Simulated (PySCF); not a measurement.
Gas-phase reaction: GaF3 + Cl2 → GaCl2 + 3 F

Method: PySCF energies (xtb for GFN2) plus ideal-gas RRHO corrections (1 bar). † marks an energy on the PBE0/def2-TZVP geometry and frequencies; other levels use their own. MP2 freezes the core. 6-31G* has spherical d functions here. Open shells (unrestricted): GaCl2 (multiplicity 2), F (multiplicity 2, electronic degeneracy 6); the rest are closed-shell singlets. GFN2 has no spin-polarisation term. Spin-orbit splitting is ignored; it lowers the true energy and changes the entropy of F. B3LYP is the form with VWN-RPA correlation. Ga: all electrons, no relativistic terms. GaCl2: computed as isolated molecules; such fragments, hydroxides, amides, oligomers or adducts are transient or little studied in the gas. MP2 isn't extrapolated to the basis-set limit; its ΔH°(298 K) is 946.0 kJ in def2-SVP and 1020.7 kJ in def2-TZVPP. The harmonic model lacks anharmonicity and excited electronic states, which grow with temperature; levels with a mode under 35 cm⁻¹ are left out. Soft modes under 120 cm⁻¹ make the harmonic entropy rough for GaCl2.

```tsv
level	ΔE electronic, kJ	ΔH°(298 K), kJ	ΔS°(298 K), J/K	ΔG°(1600 K), kJ
B3LYP/6-31G*	922	916	270	474
GFN2-xTB	943	939	257	522
M06-2X/def2-TZVP†	964	957	269	516
MP2/def2-SVP†	953	946	269	506
MP2/def2-TZVPP†	1028	1021	269	580
PBE0/def2-QZVP†	940	933	269	492
r2SCAN/def2-TZVP†	950	944	269	503
LDA/def2-TZVP†	1210	1203	269	763
ωB97X-V/def2-TZVP†	967	960	269	519
```
ΔH° is lowest at B3LYP/6-31G* and highest at LDA/def2-TZVP†. No reference value is set beside these.
